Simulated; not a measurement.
**HfGe in Cmcm**

Space group Cmcm (No. 63); a = 3.757 Å, b = 10.097 Å, c = 3.894 Å, α = 90.00°, β = 90.00°, γ = 90.00°

```csv
atom,site,symmetry,x,y,z
Ge,4c,m2m,0.0000,0.5896,0.2500
Hf,4c,m2m,0.0000,0.1427,0.7500
```

In the conventional cell, repeated periodically, the Hf atom at (0.0000, 0.1427, 0.7500) of the first cell is replaced by Sc; no atom relaxes.

### Question
Give the symmetry of the changed crystal and its independent sites.

### Answer
Orthorhombic, point group mm2 (order 4, from 8), Pearson symbol oP8. Geometry alone; nothing is said of energy. Sites in one of the equivalent settings:

Space group Pmm2 (No. 25); a = 3.757 Å, b = 3.894 Å, c = 10.097 Å, α = β = γ = 90.00°

```json
[
 {"atom": "Ge", "site": "1c", "symmetry": "mm2", "x": "0.5000", "y": "0.0000", "z": "0.0896"},
 {"atom": "Ge", "site": "1b", "symmetry": "mm2", "x": "0.0000", "y": "0.5000", "z": "0.4104"},
 {"atom": "Hf", "site": "1c", "symmetry": "mm2", "x": "0.5000", "y": "0.0000", "z": "0.3573"},
 {"atom": "Hf", "site": "1b", "symmetry": "mm2", "x": "0.0000", "y": "0.5000", "z": "0.1427"},
 {"atom": "Ge", "site": "1a", "symmetry": "mm2", "x": "0.0000", "y": "0.0000", "z": "0.5896"},
 {"atom": "Ge", "site": "1d", "symmetry": "mm2", "x": "0.5000", "y": "0.5000", "z": "0.9104"},
 {"atom": "Sc", "site": "1a", "symmetry": "mm2", "x": "0.0000", "y": "0.0000", "z": "0.8573"},
 {"atom": "Hf", "site": "1d", "symmetry": "mm2", "x": "0.5000", "y": "0.5000", "z": "0.6427"}
]
```

Cell and atoms are relaxed ones (PBE, not spin-polarised, no dispersion term). The cell is a decorated prototype, which may or may not be a known phase. Analysis: spglib and pymatgen, 0.01 Å.
